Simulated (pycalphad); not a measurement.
CALPHAD calculation (pycalphad, COST 507 light-alloy database (1999)), 1 atm. The data set is of 1999 and partly superseded.

### Question
How does the equilibrium phase assembly of Al-3.716Zn-1.782Sn (wt.%) change on cooling from 827 °C to 107 °C?

### Answer
| T (°C) | phases above | phases below |
|---|---|---|
| 651.5 | liquid | fcc + liquid |
| 218.5 | fcc + liquid | bct (Sn) + fcc + liquid |
| 218.3 | bct (Sn) + fcc + liquid | bct (Sn) + fcc |
Changes were sought between steps of 40 K, so a narrower field can be missed.
